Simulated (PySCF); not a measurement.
Gas-phase reaction: SnBr₂ + 2 H₂ + 4 O = Sn(OH)₂ + 2 HOBr

Energies from PySCF (xtb for GFN2), thermal terms from the rigid-rotor harmonic-oscillator model, ideal gas at 1 bar. † marks an energy on the PBE0/def2-TZVP geometry and frequencies; other levels use their own. CCSD(T) freezes the core. Open shells (unrestricted): O (multiplicity 3); the rest are closed-shell singlets. GFN2 has no spin-polarisation term. Spin-orbit splitting is ignored; it lowers the true energy and changes the entropy of O. Sn: scalar-relativistic def2 core potential, no spin-orbit coupling. Br: all electrons, no relativistic terms. Sn(OH)₂: computed as isolated molecules; such fragments, hydroxides, amides, oligomers or adducts are transient or little studied in the gas. CCSD(T) isn't extrapolated to the basis-set limit.

LDA/def2-TZVP† gives ΔH°(298 K) = -1871 kJ.

Q: What do GFN2-xTB, HF/def2-TZVP†, CCSD(T)/def2-SVP† give?

A: GFN2-xTB: -2755 kJ; HF/def2-TZVP†: -434 kJ; CCSD(T)/def2-SVP†: -1136 kJ. For scale, ΔH°(298 K) is -1871 kJ at this level, -1369 kJ at ωB97M-V/def2-TZVP†, and runs from -2755 to -434 kJ over the 18 levels computed.
